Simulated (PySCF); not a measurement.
Gas-phase reaction: N2H2 + 2 Si2H6 → 2 H2SiNH + 2 SiH4

Computed with PySCF and rigid-rotor harmonic-oscillator thermochemistry at 1 bar. † marks an energy on the PBE0/def2-TZVP geometry and frequencies; other levels use their own. CCSD(T) freezes the core. 6-31G* has spherical d functions here. All species are closed-shell singlets. B3LYP is the form with VWN-RPA correlation. H2SiNH: computed as isolated molecules; such fragments, hydroxides, amides, oligomers or adducts are transient or little studied in the gas. CCSD(T) isn't extrapolated to the basis-set limit. Warning, large T1 diagnostic: H2SiNH (CCSD(T)/def2-SVP†).

```
level              ΔH°(298 K), kJ
-----------------  --------------
B3LYP/6-31G*                    ?
CCSD(T)/def2-SVP†              85
HF/6-31G*                       ?
M06-2X/def2-TZVP†              47
r2SCAN/def2-TZVP†              53
```

### Question
What belongs in the gaps?

### Answer

- B3LYP/6-31G*, ΔH°(298 K), kJ: 82
- HF/6-31G*, ΔH°(298 K), kJ: 122
